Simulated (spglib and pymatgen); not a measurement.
This cell was written in a non-standard basis with a shifted origin.

```xyz
18
Lattice="-5.4530 6.5182 4.7421 4.1535 7.1676 3.3264 7.5420 2.9366 -3.7664" Properties=species:S:1:pos:R:3 pbc="T T T"
Ga     7.2553    10.2561     0.6957
Ga     3.4778     6.9925     0.8378
Ga     3.7249    10.6741     4.2031
Ga     5.9138     7.9410    -0.3787
Ga     2.3834     8.3591     3.1287
Ga     6.1609    11.6226     2.9866
Ni    -1.6781    11.0984     6.1664
Ni    -1.6896     9.2989     4.4255
Ni     3.9222    12.4640     2.5768
Ni     5.8753    15.8345     4.1409
Ni     0.2635    12.6693     5.9897
Ni     0.0161     8.9829     2.6200
Ni     1.8569    10.6797     2.6545
Ni     2.0929    12.5667     4.2832
Ni     2.3288    14.4536     5.9120
Yb     8.7178    12.6756     1.7655
Yb    -3.7549     7.5145     4.5032
Yb     0.9209     5.9395     2.0588
```

Question: Find the space group, the conventional cell and the occupied Wyckoff positions.

Answer: Hexagonal, point group 6/mmm, Pearson symbol hP18; the primitive cell holds 18 atoms. Sites, in one of the equivalent choices of origin:

Space group P6/mmm (No. 191); a = b = 8.927 Å, c = 3.875 Å, α = β = 90.00°, γ = 120.00°

```csv
atom,site,symmetry,x,y,z
Yb,1a,6/mmm,0.0000,0.0000,0.0000
Yb,2d,-6m2,0.3333,0.6667,0.5000
Ga,6k,m2m,0.3230,0.3230,0.5000
Ni,3f,mmm,0.0000,0.5000,0.0000
Ni,6l,mm2,0.1766,0.3532,0.0000
```

Structure: Materials Project mp-1189384, relaxed with DFT. By spglib and pymatgen, symprec 0.01 Å.
